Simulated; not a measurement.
Worked example: self-consistent single point of Sc (P-1, 1 atom in the cell) in the unnamed code.

Level of theory: PBEsol, default PAW files made with PBE (plane waves; the unnamed code).

```yaml
crystal:
  lattice:
    - [3.14753, 0.00000, 0.00000]
    - [1.47657, 2.79579, 0.00000]
    - [1.52266, 0.91070, 2.62872]
  atoms:
    - { symbol: Sc, position: [0.00000, 0.00000, 0.00000] }
```

Reference input (self-consistent single point, DFT, PBEsol, plane waves, default PAW files made with PBE): basis.ecutwfc = 420 eV; kpoints.mp_grid.grid = 12 12 12; hamiltonian.xc = pbesol; hamiltonian.pseudopotentials = {kind: paw} (the program's default PAW files); scf.occupations.method = methfessel_paxton; scf.occupations.width = 0.05 eV. This run's input differs from it in these lines:

Input for the unnamed code:
```diff
@@ -10,3 +10,3 @@
 kpoints:
-  mp_grid: { grid: [12, 12, 12] }
+  mp_grid: { grid: [10, 10, 10], shift: [0.5, 0.5, 0.5] }
 hamiltonian:
```

Log, with long lists cut:

```
SCF iter   1: F=—  HF=-2111.318339 eV  |F-HF|=—  |Δ(HF+E_count)|=         —  Δρ=3.73e-3  dr2=2.40e-3  ethr=1.77e-3  ⟨swp⟩=4.1  Hψ=25827  notcnv=0
all-band conjugate gradients solve this SCF's bands
preconditioner: auto → none
SCF iter   2: F=—  HF=-2111.317209 eV  |F-HF|=—  |Δ(HF+E_count)|=   1.13e-3  S|Δr|=    0.00e0  Δρ=1.50e-3  dr2=3.68e-4  ethr=2.18e-5  ⟨swp⟩=3.0  Hψ=12883  notcnv=0  defer=134
SCF iter   3: F=—  HF=-2111.317147 eV  |F-HF|=—  |Δ(HF+E_count)|=   6.23e-5  S|Δr|=    0.00e0  Δρ=2.57e-4  dr2=8.52e-6  ethr=3.35e-6  ⟨swp⟩=2.5  Hψ=7365  notcnv=0  defer=134
SCF iter   4: F=—  HF=-2111.317153 eV  |F-HF|=—  |Δ(HF+E_count)|=   6.01e-6  S|Δr|=    0.00e0  Δρ=7.34e-5  dr2=1.05e-6  ethr=7.75e-8  ⟨swp⟩=2.1  Hψ=7194  notcnv=0  defer=134
SCF iter   5: F=-2111.317152 eV  HF=-2111.317152 eV  |F-HF|=5.00e-9  |Δ(HF+E_count)|=   2.47e-7  S|Δr|=    0.00e0  Δρ=8.42e-6  dr2=1.02e-8  ethr=9.09e-10  ⟨swp⟩=2.6  Hψ=18922  notcnv=0
SCF 1 converged in 5 iterations: F = -2111.317152 eV  dr2 = 1.02e-8
Stability not checked (fill_not_monotonic)
Free energy (F): -2111.317152 eV
Internal energy: -2111.316911 eV  (E = F + TS)
E sigma→0 (E₀):  -2111.317092 eV
Entropy (-TS):   -0.000242 eV (-0.242 meV/atom)
Fermi energy:    9.945698 eV
--- Forces (eV/Å), atoms counted from 1 ---
  atom   1  Sc     0.00000000     0.00000000     0.00000000
--- Stress (GPa, compression-positive) ---
        1.885761       0.992128       0.375699
        0.992128       0.577432       0.329749
        0.375699       0.329749       0.724173
  P = ⅓ Tr σ = 1.0625 GPa (10.625 kbar)
  The stress holds the Pulay correction. Without it, at fixed plane waves, as pw.x and ABINIT print it: P = 1.0497 GPa
```

The run converged in 5 iterations. Against the reference run the free energy falls by 1.3 meV/atom and the pressure goes from 1.20 to 1.06 GPa.

The starting cell comes from a database of computed structures (which also holds hypothetical and non-ambient phases and stackings), without a prior relaxation at this level. Its lattice was rescaled by a random factor within 2.5 % of one. The unnamed code's pressure includes its estimate of the finite-basis (Pulay) stress.
